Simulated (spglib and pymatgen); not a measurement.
Space group Cmce (No. 64); a = 20.571 Å, b = 6.947 Å, c = 13.603 Å, α = β = γ = 90.00°

| atom | site | symmetry | x | y | z |
|---|---|---|---|---|---|
| Sr | 8f | m.. | 0.0000 | 0.1893 | 0.3538 |
| Sr | 16g | 1 | 0.1759 | 0.3028 | 0.1294 |
| Al | 8d | 2.. | 0.0862 | 0.0000 | 0.0000 |
| Sb | 8f | m.. | 0.0000 | 0.2110 | 0.1070 |
| Sb | 16g | 1 | 0.3398 | 0.2886 | 0.1223 |

Question: Do the factor-group analysis of the Γ-point phonons.

Answer: Point group mmm, 28 atoms in the primitive cell, 84 modes. Γ = 11Ag + 10B1g + 10B2g + 11B3g + 9Au + 12B1u + 12B2u + 9B3u. Acoustic: B1u + B2u + B3u. IR active: 11B1u + 11B2u + 8B3u. Raman active: 11Ag + 10B1g + 10B2g + 11B3g. Silent: 9Au. (Labels as in phonopy's character tables, standard setting.)

The structure is the DFT-relaxed one (GGA, GGA+U or r2SCAN) of Materials Project entry mp-17667. Worked out with spglib and pymatgen to 0.01 Å.
